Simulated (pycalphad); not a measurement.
All values are pycalphad results on the COST 507 light-alloy database (1999) (1 atm), not direct measurements. No gas phase is included, though pure Mg would boil below 1650 K. The data set is of 1999 and partly superseded. Not assessed as a whole: an extrapolation from subsystems, which can miss ternary compounds. Diffusion is slow at the low end, where real alloys seldom reach equilibrium.

# Mg-3.13Mn-0.25Al-0.9Cr (at.%): equilibrium cooling sequence

```csv
T (K),phases above,phases below
1117.3,bcc + liquid,bcc + liquid + SIGMA
970.6,bcc + liquid + SIGMA,bcc + β-Mn + liquid + SIGMA
924.5,bcc + β-Mn + liquid + SIGMA,CR3MN5 + β-Mn + liquid + SIGMA
923.0,CR3MN5 + β-Mn + liquid + SIGMA,CR3MN5 + β-Mn + hcp
922.9,CR3MN5 + β-Mn + hcp,bcc + CR3MN5 + β-Mn + hcp
917.7,bcc + CR3MN5 + β-Mn + hcp,CR3MN5 + β-Mn + hcp
900.0,CR3MN5 + β-Mn + hcp,CR3MN5 + β-Mn + hcp + SIGMA
```

Changes were sought between steps of 25 K, so a narrower field can be missed. At the top of the range, 1650 K, the alloy is not yet fully liquid: it holds liquid + bcc.

Database names, with the compositions (at.%) that they take in these runs: SIGMA: Mn 71-73 Cr 27-29; CR3MN5: Mn 62 Cr 37.
